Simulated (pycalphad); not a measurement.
All values are pycalphad results on the COST 507 light-alloy database (1999) (1 atm), not direct measurements. No gas phase is included, though pure Zn would boil below 1177 °C. The database dates from 1999; later assessments differ in places, in temperatures and in the compounds included. Diffusion is slow at the low end, where real alloys seldom reach equilibrium.

Molar enthalpy of Zn-3.466Cr (wt.%) in equilibrium (SER reference):

```
T (°C)  H (kJ/mol)             phases
------  ----------  -----------------
1177         43.47             liquid
1127         41.88             liquid
1077         40.30             liquid
1027         38.72             liquid
977          37.14             liquid
927          35.56             liquid
877          33.99             liquid
827          32.13       liquid + bcc
777          30.19       liquid + bcc
727          28.31       liquid + bcc
677          26.50       liquid + bcc
627          24.74       liquid + bcc
577          23.03       liquid + bcc
527          21.35       liquid + bcc
477          15.15    CRZN13 + liquid
427          12.13    CRZN17 + liquid
377           9.01  CRZN17 + hcp (Zn)
327           7.58  CRZN17 + hcp (Zn)
277           6.17  CRZN17 + hcp (Zn)
227           4.79  CRZN17 + hcp (Zn)
177           3.44  CRZN17 + hcp (Zn)
127           2.12  CRZN17 + hcp (Zn)
77            0.82  CRZN17 + hcp (Zn)
```

Cooling from 877 °C to 377 °C, across the freezing range, releases 25.0 kJ/mol, or 385 J/g. The slope is 32 J/(mol K) in the liquid and 29 J/(mol K) just below the solidus, where it includes any heat of precipitation. Liquidus 859 °C, solidus 419 °C. Changes were sought between steps of 50 K, so a narrower field can be missed.

Database names, with the compositions (at.%) that they take in these runs: CRZN13: Zn 93 Cr 7; CRZN17: Zn 94 Cr 6.
